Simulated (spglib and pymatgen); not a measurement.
**HfTi(PbO₃)₂ structure problem**

This cell was written in a non-standard basis with a shifted origin.

```xyz
10
Lattice="0.0000 5.7082 0.0000 0.0000 0.0000 8.4262 2.8541 2.8541 4.2131" Properties=species:S:1:pos:R:3 pbc="T T T"
Hf     0.4586     5.6595     8.8633
O      0.4586     5.6595     2.8128
O      1.9193     7.1202     9.1595
O      1.8520     7.0528     4.9464
O      1.9193     4.1987     9.1595
O      1.8520     4.2661     4.9464
O      0.4586     5.6595     6.9131
Pb     0.4586     2.8054     2.3250
Pb     0.4586     2.8054     6.5381
Ti     0.4586     5.6595     4.6510
```

Problem. What is the symmetry of this crystal? Give space group, standard cell and sites.

Solution. Tetragonal, point group 4mm, Pearson symbol tI20; the primitive cell holds 10 atoms. Sites, in one of the equivalent choices of origin:

Space group I4mm (No. 107); a = 5.708 Å, b = 5.708 Å, c = 8.426 Å, α = 90.00°, β = 90.00°, γ = 90.00°

```json
[
 {"atom": "Hf", "site": "2a", "symmetry": "4mm", "x": "0.0000", "y": "0.0000", "z": "0.2705"},
 {"atom": "Ti", "site": "2a", "symmetry": "4mm", "x": "0.0000", "y": "0.0000", "z": "0.7706"},
 {"atom": "Pb", "site": "4b", "symmetry": "2mm.", "x": "0.0000", "y": "0.5000", "z": "0.4945"},
 {"atom": "O", "site": "8c", "symmetry": "..m", "x": "0.2559", "y": "0.2559", "z": "0.3056"},
 {"atom": "O", "site": "2a", "symmetry": "4mm", "x": "0.0000", "y": "0.0000", "z": "0.5524"},
 {"atom": "O", "site": "2a", "symmetry": "4mm", "x": "0.0000", "y": "0.0000", "z": "0.0390"}
]
```

Coordinates from mp-1224442 of the Materials Project (computed, not measured). By spglib and pymatgen, symprec 0.01 Å.
